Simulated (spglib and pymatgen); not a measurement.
```cif
data_Dy2Ga8Ti4
_chemical_formula_sum 'Dy2 Ti4 Ga8'
_space_group_name_H-M_alt 'I4/mmm'
_space_group_IT_number 139
_space_group_name_Hall '-I 4 2'
_cell_length_a 6.72075
_cell_length_b 6.72075
_cell_length_c 5.42417
_cell_angle_alpha 90.000
_cell_angle_beta 90.000
_cell_angle_gamma 90.000
loop_
_atom_site_label
_atom_site_type_symbol
_atom_site_symmetry_multiplicity
_atom_site_Wyckoff_symbol
_atom_site_fract_x
_atom_site_fract_y
_atom_site_fract_z
_atom_site_occupancy
Dy1 Dy 2 a 0.00000 0.00000 0.00000 1
Ti1 Ti 4 d 0.00000 0.50000 0.25000 1
Ga1 Ga 8 h 0.30301 0.30301 0.00000 1
```

### Question
Which lines does a powder of this crystal give with Ag Kα radiation (λ = 0.560885 Å)?

### Answer
Simulated powder pattern, Ag Kα, λ = 0.560885 Å (kinematic, ideal powder, no thermal factors, no anomalous dispersion; the 30 strongest lines at most, above 1 %, up to 2θ = 30°):

```
2θ (°)  d (Å)  I/Imax (%)          hkl
------  -----  ----------  -----------
6.77    4.752          15        (110)
7.62    4.221          11        (101)
11.87   2.712          31        (002)
12.25   2.629         100        (211)
13.56   2.376          65        (220)
13.68   2.355          55        (112)
15.27   2.110          13        (202)
15.57   2.071          79        (301)
18.06   1.787          20        (222)
18.49   1.746         1.4        (103)
19.22   1.680          14        (400)
19.30   1.673          15        (312)
20.39   1.584         8.7        (330)
20.70   1.561         8.4        (411)
20.86   1.549          23        (213)
21.51   1.503         7.3        (420)
22.65   1.428         3.4        (402)
22.99   1.407          25        (303)
23.66   1.368          29        (332)
23.87   1.356         9.9        (004)
24.57   1.318         3.7        (510)
24.83   1.305          14  (431)+(501)
24.84   1.304         1.4        (114)
26.66   1.216          29        (521)
26.79   1.211         3.8        (413)
27.31   1.188         3.1        (440)
27.37   1.185          20        (512)
27.55   1.178          15        (224)
28.16   1.153         1.9        (530)
29.00   1.120         4.8        (600)
```

Coordinates from mp-1025364 of the Materials Project (computed, not measured). (spglib and pymatgen; tolerance 0.01 Å.)
